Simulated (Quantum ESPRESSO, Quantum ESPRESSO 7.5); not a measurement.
# S on fcc sites of Co(0001), stepped through the coverage

Wanted: a table for S on fcc sites of Co(0001) against the coverage, and what can be fitted to it.

Calculated with Quantum ESPRESSO 7.5; plane-wave DFT, PBE, GBRV ultrasoft pseudopotentials.

### Step 1. The starting structure

Symmetry: P6_3/mmc, No. 194, hexagonal system. Conventional cell: a = 2.510 Å, b = 2.510 Å, c = 4.071 Å, α = 90.00°, β = 90.00°, γ = 120.00°. Nearest to Co lie 12 Co at 2.50 to 2.51 Å.

Set-up: Slabs of 3 layers, covered on the upper face; adsorbates and the top layer relax in a periodic cell, the rest is held (the clean slab relaxes both outer layers); a run under open boundaries (ESM, bc1) gives both vacuum levels. Cells of one to 6 surface sites carry the coverages, on meshes of like density; cold smearing of 0.02 Ry. The slabs take the lattice constants of the bulk relaxed by the same program.

Members 0.25, 0.3333, 0.5 and 0.6667 took the same steps and show in the table alone.

### Step 2. Variable-cell relaxation of the reference

The bulk crystal is relaxed in cell and atoms; the members are built on its lattice constants.

Contents of ref.vc.in:

```
&control
  prefix = 'ref.vc'
  outdir = './out'
  pseudo_dir = './pseudo'
  nstep = 40
  forc_conv_thr = 0.0003
  calculation = 'vc-relax'
/
&system
  ibrav = 0
  nat = 2
  ntyp = 1
  ecutwfc = 50
  ecutrho = 250
  occupations = 'smearing'
  smearing = 'mv'
  degauss = 0.02
  nspin = 2
  starting_magnetization(1) = 0.28
/
&electrons
  conv_thr = 1e-09
  mixing_beta = 0.4
  electron_maxstep = 120
/
&ions
/
&cell
  press_conv_thr = 0.3
/
ATOMIC_SPECIES
  Co  58.9332  co_pbe_v1.2.uspp.F.UPF
CELL_PARAMETERS angstrom
  2.51000000000000 0.00000000000000 0.00000000000000
  -1.25500000000000 2.17372376349894 0.00000000000000
  0.00000000000000 0.00000000000000 4.07122000000000
ATOMIC_POSITIONS crystal
  Co  0.333333333333 0.666666666667 0.250000000000
  Co  0.666666666667 0.333333333333 0.750000000000
K_POINTS automatic
  19 19 10 0 0 0
```

Started as:

```sh
OMP_NUM_THREADS=1 mpirun -n 16 pw.x -nk 16 -in ref.vc.in > ref.vc.out
```

What it wrote:

```text
Program PWSCF v.7.5 starts
[citation notice left out]

     Parallel version (MPI & OpenMP), running on      16 processor cores
     Number of MPI processes:                16
     Threads/MPI process:                     1

     MPI processes distributed on     1 nodes
[...]
Current dimensions of program PWSCF are:
     Max number of different atomic species (ntypx) = 10
     Max number of k-points (npk) =  40000
     Max angular momentum in pseudopotentials (lmaxx) =  4
     Message from routine setup:
     using ibrav=0 with symmetry is DISCOURAGED, use correct ibrav instead

     K-points division:     npool     =      16
     Subspace diagonalization in iterative solution of the eigenvalue problem:
     a serial algorithm will be used

     G-vector sticks info
     --------------------
     sticks:   dense  smooth     PW     G-vecs:    dense   smooth      PW
     Sum         379     313     97                 9909     7199    1303

     Using Slab Decomposition

     bravais-lattice index     =            0
     lattice parameter (alat)  =       4.7432  a.u.
     unit-cell volume          =     149.8992 (a.u.)^3
     number of atoms/cell      =            2
     number of atomic types    =            1
     number of electrons       =        34.00
     number of Kohn-Sham states=           21
     kinetic-energy cutoff     =      50.0000  Ry
     charge density cutoff     =     250.0000  Ry
     scf convergence threshold =      1.0E-09
     mixing beta               =       0.4000
     number of iterations used =            8  plain     mixing
     energy convergence thresh.=      1.0E-04
     force convergence thresh. =      3.0E-04
     press convergence thresh. =      3.0E-01
     Exchange-correlation= SLA  PW   PBE  PBE
                           (   1   4   3   4   0   0   0)
     nstep                     =           40

     celldm(1)=   4.743213  celldm(2)=   0.000000  celldm(3)=   0.000000
     celldm(4)=   0.000000  celldm(5)=   0.000000  celldm(6)=   0.000000

     crystal axes: (cart. coord. in units of alat)
               a(1) = (   1.000000   0.000000   0.000000 )
               a(2) = (  -0.500000   0.866025   0.000000 )
               a(3) = (   0.000000   0.000000   1.622000 )

     reciprocal axes: (cart. coord. in units 2 pi/alat)
               b(1) = (  1.000000  0.577350 -0.000000 )
               b(2) = (  0.000000  1.154701  0.000000 )
               b(3) = (  0.000000 -0.000000  0.616523 )

     PseudoPot. # 1 for Co read from file:
     ./pseudo/co_pbe_v1.2.uspp.F.UPF
     Pseudo is Ultrasoft + core correction, Zval = 17.0
     Generated by new atomic code, or converted to UPF format
     Using radial grid of  863 points,  6 beta functions with:
                l(1) =   0
                l(2) =   0
                l(3) =   1
                l(4) =   1
                l(5) =   2
                l(6) =   2
     Q(r) pseudized with  8 coefficients,  rinner =    1.200   1.200   1.200
                                                       1.200   1.200

     atomic species   valence    mass     pseudopotential
     Co               17.00    58.93320     Co( 1.00)

     Starting magnetic structure
     atomic species   magnetization
     Co              0.280

     24 Sym. Ops., with inversion, found (12 have fractional translation)

   Cartesian axes

     site n.     atom                  positions (alat units)
         1        Co     tau(   1) = (  -0.0000000   0.5773503   0.4055000  )
         2        Co     tau(   2) = (   0.5000000   0.2886751   1.2165000  )

     number of k points=   240  Marzari-Vanderbilt smearing, width (Ry)=  0.0200

     Number of k-points >= 100: set verbosity='high' to print them.

     Dense  grid:     9909 G-vectors     FFT dimensions: (  24,  24,  40)

     Smooth grid:     7199 G-vectors     FFT dimensions: (  24,  24,  36)

     Estimated max dynamical RAM per process >      23.57 MB

     Estimated total dynamical RAM >     304.62 MB

     Check: negative core charge=   -0.000042
     Generating pointlists ...
     new r_m :   0.4107 (alat units)  1.9478 (a.u.) for type    1

     Initial potential from superposition of free atoms

     starting charge      32.0000, renormalised to      34.0000
     Starting wfcs are   26 randomized atomic wfcs

     total cpu time spent up to now is        0.7 secs

     per-process dynamical memory:    24.0 Mb

     Self-consistent Calculation

     iteration #  1     ecut=    50.00 Ry     beta= 0.40
     Davidson diagonalization with overlap
     ethr =  1.00E-02,  avg # of iterations =  2.5

     total cpu time spent up to now is        1.7 secs

     total energy              =    -592.67160727 Ry
     estimated scf accuracy    <      13.89290832 Ry

     total magnetization       =     4.24 Bohr mag/cell
     absolute magnetization    =     4.40 Bohr mag/cell

     iteration #  2     ecut=    50.00 Ry     beta= 0.40
[...]
total energy              =    -596.13339091 Ry
     estimated scf accuracy    <       4.47308324 Ry

     total magnetization       =     3.06 Bohr mag/cell
     absolute magnetization    =     3.42 Bohr mag/cell

     iteration #  3     ecut=    50.00 Ry     beta= 0.40
[...]
total energy              =    -596.95370833 Ry
     estimated scf accuracy    <       0.10175794 Ry

     total magnetization       =     3.97 Bohr mag/cell
     absolute magnetization    =     4.35 Bohr mag/cell

     iteration #  4     ecut=    50.00 Ry     beta= 0.40
[...]
total energy              =    -596.97588183 Ry
     estimated scf accuracy    <       0.02696836 Ry

     total magnetization       =     3.54 Bohr mag/cell
     absolute magnetization    =     3.99 Bohr mag/cell

     iteration #  5     ecut=    50.00 Ry     beta= 0.40
[...]
total energy              =    -596.97744862 Ry
     estimated scf accuracy    <       0.00850855 Ry

     total magnetization       =     3.43 Bohr mag/cell
     absolute magnetization    =     3.88 Bohr mag/cell

     iteration #  6     ecut=    50.00 Ry     beta= 0.40
[...]
total energy              =    -596.97890386 Ry
     estimated scf accuracy    <       0.00050974 Ry

     total magnetization       =     3.36 Bohr mag/cell
     absolute magnetization    =     3.76 Bohr mag/cell

[...]
Cell gradient error     =      4.0E+00 kbar

     number of scf cycles    =   2
     number of bfgs steps    =   1

     enthalpy           old  =    -596.9790740855 Ry
     enthalpy           new  =    -596.9797389555 Ry

     CASE: enthalpy          _new < enthalpy          _old

     new trust radius        =       0.0015178816 bohr
     new conv_thr            =            1.0E-11 Ry

     new unit-cell volume =    146.16034 a.u.^3 (    21.65873 Ang^3 )
     density =      9.03662 g/cm^3

CELL_PARAMETERS (angstrom)
   2.490083150   0.000000000   0.000000000
  -1.245041575   2.156475265  -0.000000000
   0.000000000  -0.000000000   4.033430764

ATOMIC_POSITIONS (crystal)
Co               0.3333333333        0.6666666667        0.2500000000
Co               0.6666666667        0.3333333333        0.7500000000

[...]
NEW-OLD atomic charge density approx. for the potential
     New effective cutoffs (rho, wfc):  252.44   50.94

     Check: negative core charge=   -0.000046
     Generating pointlists ...

     total cpu time spent up to now is       18.4 secs

     per-process dynamical memory:    25.1 Mb

     Self-consistent Calculation

     iteration #  1     ecut=    50.00 Ry     beta= 0.40
     Davidson diagonalization with overlap
     ethr =  1.00E-06,  avg # of iterations =  2.0

     Threshold (ethr) on eigenvalues was too large:
     Diagonalizing with lowered threshold

     Davidson diagonalization with overlap
     ethr =  6.45E-10,  avg # of iterations =  4.1

     total cpu time spent up to now is       20.3 secs

     total energy              =    -596.97974240 Ry
     estimated scf accuracy    <       0.00000036 Ry

     total magnetization       =     3.29 Bohr mag/cell
     absolute magnetization    =     3.66 Bohr mag/cell

[...]
iteration #  7     ecut=    50.00 Ry     beta= 0.40
[...]
Magnetic moment per site  (integrated on atomic sphere of radius R)
     atom   1 (R=0.411)  charge= 15.6440  magn=  1.7281
     atom   2 (R=0.411)  charge= 15.6440  magn=  1.7281

[...]
End of self-consistent calculation

     Number of k-points >= 100: set verbosity='high' to print the bands.

     the Fermi energy is    18.5238 ev

!    total energy              =    -596.97974252 Ry
     estimated scf accuracy    <          2.1E-12 Ry
     smearing contrib. (-TS)   =       0.00106580 Ry
     internal energy E=F+TS    =    -596.98080832 Ry

     The total energy is F=E-TS. E is the sum of the following terms:
     one-electron contribution =    -308.73696143 Ry
     hartree contribution      =     176.40567178 Ry
     xc contribution           =     -65.36897190 Ry
     ewald contribution        =    -399.28054678 Ry

     total magnetization       =     3.29 Bohr mag/cell
     absolute magnetization    =     3.66 Bohr mag/cell

     convergence has been achieved in   7 iterations

     Forces acting on atoms (cartesian axes, Ry/au):

     atom    1 type  1   force =    -0.00000000   -0.00000000   -0.00000000
     atom    2 type  1   force =     0.00000000    0.00000000    0.00000000

     Total force =     0.000000     Total SCF correction =     0.000000

     Computing stress (Cartesian axis) and pressure

          total   stress  (Ry/bohr**3)                   (kbar)     P=        0.49
   0.00000747  -0.00000000  -0.00000000            1.10       -0.00       -0.00
  -0.00000000   0.00000747   0.00000000           -0.00        1.10        0.00
   0.00000000   0.00000000  -0.00000500            0.00        0.00       -0.74

     Energy error            =      3.6E-06 Ry
     Gradient error          =      1.5E-26 Ry/Bohr
     Cell gradient error     =      1.1E+00 kbar

     number of scf cycles    =   3
     number of bfgs steps    =   2

     enthalpy           old  =    -596.9797389555 Ry
     enthalpy           new  =    -596.9797425224 Ry

     CASE: enthalpy          _new < enthalpy          _old

     new trust radius        =       0.0006419200 bohr
     new conv_thr            =            1.0E-11 Ry

     new unit-cell volume =    146.21193 a.u.^3 (    21.66637 Ang^3 )
     density =      9.03343 g/cm^3

CELL_PARAMETERS (angstrom)
   2.490744224   0.000000000   0.000000000
  -1.245372112   2.157047772  -0.000000000
   0.000000000  -0.000000000   4.032713105

ATOMIC_POSITIONS (crystal)
Co               0.3333333333        0.6666666667        0.2500000000
Co               0.6666666667        0.3333333333        0.7500000000

[...]
NEW-OLD atomic charge density approx. for the potential
     New effective cutoffs (rho, wfc):  252.53   50.95

     Check: negative core charge=   -0.000046
     Generating pointlists ...

     total cpu time spent up to now is       25.4 secs

     per-process dynamical memory:    25.1 Mb

[...]
!    total energy              =    -596.97974290 Ry
[...]
Total force =     0.000000     Total SCF correction =     0.000000
[...]
number of bfgs steps    =   3
[...]
new trust radius        =       0.0002649749 bohr
[...]
!    total energy              =    -596.97974293 Ry
[...]
Total force =     0.000000     Total SCF correction =     0.000000
[...]
Self-consistent Calculation

     iteration #  1     ecut=    50.00 Ry     beta= 0.40
     Davidson diagonalization with overlap
     ethr =  1.00E-06,  avg # of iterations = 11.4

     total cpu time spent up to now is       41.3 secs

     total energy              =    -592.09809859 Ry
     estimated scf accuracy    <      14.60314186 Ry

     total magnetization       =     2.02 Bohr mag/cell
     absolute magnetization    =     2.06 Bohr mag/cell

[...]
iteration # 15     ecut=    50.00 Ry     beta= 0.40
[...]
Magnetic moment per site  (integrated on atomic sphere of radius R)
     atom   1 (R=0.411)  charge= 15.6436  magn=  1.7282
     atom   2 (R=0.411)  charge= 15.6436  magn=  1.7282

[...]
End of self-consistent calculation

     Number of k-points >= 100: set verbosity='high' to print the bands.

     the Fermi energy is    18.5182 ev

!    total energy              =    -596.97956458 Ry
     estimated scf accuracy    <          9.5E-12 Ry
     smearing contrib. (-TS)   =       0.00107171 Ry
     internal energy E=F+TS    =    -596.98063629 Ry

     The total energy is F=E-TS. E is the sum of the following terms:
     one-electron contribution =    -308.79148020 Ry
     hartree contribution      =     176.42661609 Ry
     xc contribution           =     -65.36868024 Ry
     ewald contribution        =    -399.24709195 Ry

     total magnetization       =     3.29 Bohr mag/cell
     absolute magnetization    =     3.66 Bohr mag/cell

     convergence has been achieved in  15 iterations

     Forces acting on atoms (cartesian axes, Ry/au):

     atom    1 type  1   force =    -0.00000000    0.00000000    0.00000000
     atom    2 type  1   force =     0.00000000   -0.00000000   -0.00000000

     Total force =     0.000000     Total SCF correction =     0.000000

     Computing stress (Cartesian axis) and pressure

          total   stress  (Ry/bohr**3)                   (kbar)     P=       -0.83
  -0.00000517  -0.00000000   0.00000000           -0.76       -0.00        0.00
  -0.00000000  -0.00000517  -0.00000000           -0.00       -0.76       -0.00
   0.00000000  -0.00000000  -0.00000654            0.00       -0.00       -0.96

[...]
=------------------------------------------------------------------------------=
   JOB DONE.
=------------------------------------------------------------------------------=
```

Elapsed: 54 s, on 16 MPI ranks of Arm Neoverse V2, shared host; peak memory 0.97 GiB; 14 min of CPU time.

Step by step:

| step | energy less that of the first step (eV) | largest force (eV/Å) | volume (Å³) |
| --- | --- | --- | --- |
| 1 | 0.0000 | 0.0000 | 22.21 |
| 2 | -0.0090 | 0.0000 | 21.63 |
| 3 | -0.0091 | 0.0000 | 21.66 |
| 4 | -0.0091 | 0.0000 | 21.67 |
| 5 | -0.0091 | 0.0000 | 21.66 |
| 6 | -0.0067 | 0.0000 | 21.66 |

```
conventional cell, symmetrised  before  after  change
                         a (Å)   2.510  2.491  -0.8 %
                         b (Å)   2.510  2.491  -0.8 %
                         c (Å)   4.071  4.032  -1.0 %
              volume (Å³/atom)   11.11  10.83  -2.5 %
```

The relaxed structure:

```
Co
1.0
     2.49075    0.00000    0.00000
    -1.24537    2.15705    0.00000
     0.00000    0.00000    4.03227
Co
2
Direct
  0.33333 0.66667 0.25000
  0.66667 0.33333 0.75000
```

 The last row is no step: it is a fresh SCF in the final cell with a new plane-wave basis, +2 meV from the row before.

Read from the output:

- free energy: -8122.3208 eV
- Fermi energy: 18.52 eV
- magnetization: 3.29 μB
- absolute magnetization: 3.66 μB
- site moments: 1.728, 1.728 μB

(Part 1 of 10 ends here.)

[Logs are printed without paths, hosts, clocks, repeated set-up lines and the standing remarks that a program may print on its own settings, such as how far it seeks lower states.]

[Hosts, paths, dates, database ids (printed as entryN), source tags and the programs' standing remarks are cut or masked in the printed files.]

[Maps of the electrostatic potential energy from the unnamed code leave out the sawtooth potential of an applied field or a dipole correction, so their vacuum need not be flat; planar profiles and work functions include it.]
